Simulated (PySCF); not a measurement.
Gas-phase reaction: BF3.H2O ⇌ BF3 + H2O

Method: PySCF energies plus ideal-gas RRHO corrections (1 bar). † marks an energy on the PBE0/def2-TZVP geometry and frequencies; other levels use their own. CCSD(T) freezes the core. All species are closed-shell singlets. B3LYP is the form with VWN-RPA correlation. Adducts (BF3.H2O) have no counterpoise correction, and HF, PBE, BLYP, B3LYP and PBE0 lack dispersion. BF3.H2O: computed as isolated molecules; such fragments, hydroxides, amides, oligomers or adducts are transient or little studied in the gas. CCSD(T) isn't extrapolated to the basis-set limit.

```json
[
 {"level": "B3LYP/def2-TZVP†", "ΔH°(298 K), kJ": "[?]"},
 {"level": "CCSD(T)/def2-SVP†", "ΔH°(298 K), kJ": "52"},
 {"level": "HF/def2-TZVP†", "ΔH°(298 K), kJ": "[?]"},
 {"level": "PBE/def2-SVP", "ΔH°(298 K), kJ": "[?]"},
 {"level": "PBE0/def2-SVP†", "ΔH°(298 K), kJ": "[?]"},
 {"level": "r2SCAN/def2-TZVP†", "ΔH°(298 K), kJ": "41"},
 {"level": "LDA/def2-TZVP†", "ΔH°(298 K), kJ": "71"},
 {"level": "ωB97M-V/def2-TZVP†", "ΔH°(298 K), kJ": "41"},
 {"level": "ωB97X-V/def2-TZVP†", "ΔH°(298 K), kJ": "39"}
]
```

### Question
What belongs in the gaps?

### Answer

- B3LYP/def2-TZVP†, ΔH°(298 K), kJ: 24
- HF/def2-TZVP†, ΔH°(298 K), kJ: 14
- PBE/def2-SVP, ΔH°(298 K), kJ: 64
- PBE0/def2-SVP†, ΔH°(298 K), kJ: 65
